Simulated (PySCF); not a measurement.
Gas-phase reaction: GeH4 + 2 C3H8 → GeH2 + 3 C2H6

Energies from PySCF, thermal terms from the rigid-rotor harmonic-oscillator model, ideal gas at 1 bar. † marks an energy on the PBE0/def2-TZVP geometry and frequencies; other levels use their own. MP2 and CCSD(T) freeze the core. 6-31G* has spherical d functions here. All species are closed-shell singlets. B3LYP is the form with VWN-RPA correlation. Ge: all electrons, no relativistic terms. GeH2: computed as isolated molecules; such fragments, hydroxides, amides, oligomers or adducts are transient or little studied in the gas. MP2 isn't extrapolated to the basis-set limit; its ΔH°(298 K) is 152.0 kJ in def2-SVP and 151.0 kJ in def2-TZVPP. CCSD(T) isn't extrapolated to the basis-set limit; its ΔH°(298 K) is 135.4 kJ in def2-SVP and 137.2 kJ in def2-TZVPP. The harmonic model lacks anharmonicity and excited electronic states, which grow with temperature; levels with a mode under 35 cm⁻¹ are left out. Internal rotation in C3H8, C2H6 is treated as a harmonic vibration of one conformer, which makes the entropy rough.

| level | ΔE electronic, kJ | ΔH°(298 K), kJ | ΔS°(298 K), J/K | ΔG°(2000 K), kJ |
|---|---|---|---|---|
| B3LYP/6-31G* | 95 | 98 | 149 | -174 |
| CCSD(T)/def2-SVP† | 134 | 135 | 149 | -137 |
| CCSD(T)/def2-TZVPP† | 136 | 137 | 149 | -135 |
| M06-2X/def2-TZVP† | 119 | 121 | 149 | -152 |
| MP2/def2-TZVPP† | 149 | 151 | 149 | -122 |
| PBE/def2-TZVP† | 119 | 120 | 149 | -152 |
| ωB97M-V/def2-TZVP† | 123 | 125 | 149 | -148 |
ΔH° is lowest at B3LYP/6-31G* and highest at MP2/def2-TZVPP†. No reference value is set beside these.
